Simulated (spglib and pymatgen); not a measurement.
# Pb₃I₂(Cl₂O₃)₂ structure problem

```yaml
crystal:
  lattice:
    - [7.86238, -3.77030, 0.00000]
    - [7.86238, 3.77030, 0.00000]
    - [-5.75007, 0.00000, 10.75519]
  atoms:
    - { symbol: Pb, position: [0.83200, 0.16800, 0.25000] }
    - { symbol: Pb, position: [0.16800, 0.83200, 0.75000] }
    - { symbol: Pb, position: [0.34300, 0.05560, 0.17530] }
    - { symbol: Pb, position: [0.65700, 0.94440, 0.82470] }
    - { symbol: Pb, position: [0.94440, 0.65700, 0.32470] }
    - { symbol: Pb, position: [0.05560, 0.34300, 0.67530] }
    - { symbol: I, position: [0.23290, 0.66470, 0.02710] }
    - { symbol: I, position: [0.76710, 0.33530, 0.97290] }
    - { symbol: I, position: [0.33530, 0.76710, 0.47290] }
    - { symbol: I, position: [0.66470, 0.23290, 0.52710] }
    - { symbol: Cl, position: [0.57550, 0.67410, 0.27080] }
    - { symbol: Cl, position: [0.42450, 0.32590, 0.72920] }
    - { symbol: Cl, position: [0.32590, 0.42450, 0.22920] }
    - { symbol: Cl, position: [0.67410, 0.57550, 0.77080] }
    - { symbol: Cl, position: [0.15000, 0.25780, 0.38990] }
    - { symbol: Cl, position: [0.85000, 0.74220, 0.61010] }
    - { symbol: Cl, position: [0.74220, 0.85000, 0.11010] }
    - { symbol: Cl, position: [0.25780, 0.15000, 0.88990] }
    - { symbol: O, position: [0.09200, 0.91860, 0.12150] }
    - { symbol: O, position: [0.90800, 0.08140, 0.87850] }
    - { symbol: O, position: [0.08140, 0.90800, 0.37850] }
    - { symbol: O, position: [0.91860, 0.09200, 0.62150] }
    - { symbol: O, position: [0.96200, 0.33340, 0.11570] }
    - { symbol: O, position: [0.03800, 0.66660, 0.88430] }
    - { symbol: O, position: [0.66660, 0.03800, 0.38430] }
    - { symbol: O, position: [0.33340, 0.96200, 0.61570] }
    - { symbol: O, position: [0.63960, 0.27700, 0.02350] }
    - { symbol: O, position: [0.36040, 0.72300, 0.97650] }
    - { symbol: O, position: [0.72300, 0.36040, 0.47650] }
    - { symbol: O, position: [0.27700, 0.63960, 0.52350] }
```

**Question.** Convert this structure to an XYZ file.

**Answer.** 
```xyz
30
Lattice="7.8624 -3.7703 0.0000 7.8624 3.7703 0.0000 -5.7501 0.0000 10.7552" Properties=species:S:1:pos:R:3 pbc="T T T"
Pb     6.4249    -2.5035     2.6888
Pb     3.5498     2.5035     8.0664
Pb     2.1260    -1.0836     1.8854
Pb     7.8487     1.0836     8.8698
Pb    10.7238    -1.0836     3.4922
Pb    -0.7491     1.0836     7.2630
I      6.9014     1.6280     0.2915
I      3.0733    -1.6280    10.4637
I      5.9483     1.6280     5.0861
I      4.0264    -1.6280     5.6691
Cl     8.2677     0.3718     2.9125
Cl     1.7070    -0.3718     7.8427
Cl     4.5820     0.3718     2.4651
Cl     5.3927    -0.3718     8.2901
Cl     0.9643     0.4064     4.1934
Cl     9.0104    -0.4064     6.5617
Cl    11.8854     0.4064     1.1841
Cl    -1.9107    -0.4064     9.5710
O      7.2471     3.1165     1.3068
O      2.7276    -3.1165     9.4484
O      5.6026     3.1165     4.0708
O      4.3721    -3.1165     6.6843
O      9.5197    -2.3700     1.2444
O      0.4551     2.3700     9.5108
O      3.3301    -2.3700     4.1332
O      6.6446     2.3700     6.6220
O      7.0715    -1.3671     0.2527
O      2.9032     1.3671    10.5024
O      5.7782    -1.3671     5.1248
O      4.1965     1.3671     5.6303
```

The structure is the DFT-relaxed one (GGA, GGA+U or r2SCAN) of Materials Project entry mp-974035. (spglib and pymatgen; tolerance 0.01 Å.)
